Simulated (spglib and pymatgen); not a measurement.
## LiYMo3O8 structure problem

A powder of LiYMo₃O₈ is trigonal.

Simulated powder pattern, Cu Kα, λ = 1.54184 Å (kinematic, ideal powder, no thermal factors, no anomalous dispersion; the 18 strongest lines at most, above 1 %, up to 2θ = 90°):

| 2θ (°) | I/Imax (%) |
|---|---|
| 17.87 | 52 |
| 24.28 | 100 |
| 32.93 | 63 |
| 33.77 | 43 |
| 36.20 | 12 |
| 37.71 | 43 |
| 47.89 | 30 |
| 49.74 | 74 |
| 53.83 | 12 |
| 58.30 | 8.1 |
| 58.80 | 28 |
| 61.98 | 9.2 |
| 64.56 | 12 |
| 66.11 | 9.5 |
| 71.04 | 12 |
| 73.47 | 8.6 |
| 80.54 | 17 |
| 86.15 | 10 |

### Question
What lattice and cell parameters give these lines?

### Answer
Centring P, a = 6.282 Å, b = 6.282 Å, c = 4.963 Å, α = 90.00°, β = 90.00°, γ = 120.00°. Lines: 17.87° (0001), 24.28° (1 0 -1 1)+(0 1 -1 1), 32.93° (2 0 -2 0), 33.77° (1 1 -2 1), 36.20° (0002), 37.71° (0 2 -2 1)+(2 0 -2 1), 47.89° (1 2 -3 1)+(2 1 -3 1), 49.74° (0 2 -2 2)+(2 0 -2 2), 53.83° (0 3 -3 1)+(3 0 -3 1), 58.30° (0 1 -1 3)+(1 0 -1 3), 58.80° (2 2 -4 0), 61.98° (2 2 -4 1), 64.56° (1 3 -4 1)+(3 1 -4 1), 66.11° (2 0 -2 3)+(0 2 -2 3), 71.04° (2 2 -4 2), 73.47° (2 1 -3 3)+(1 2 -3 3), 80.54° (4 0 -4 2)+(0 4 -4 2), 86.15° (2 0 -2 4)+(0 2 -2 4). The structure behind the pattern has space group P3m1 (No. 156); the lines alone need not fix it.

Structure: Materials Project mp-19431, relaxed with DFT. (spglib and pymatgen; tolerance 0.01 Å.)
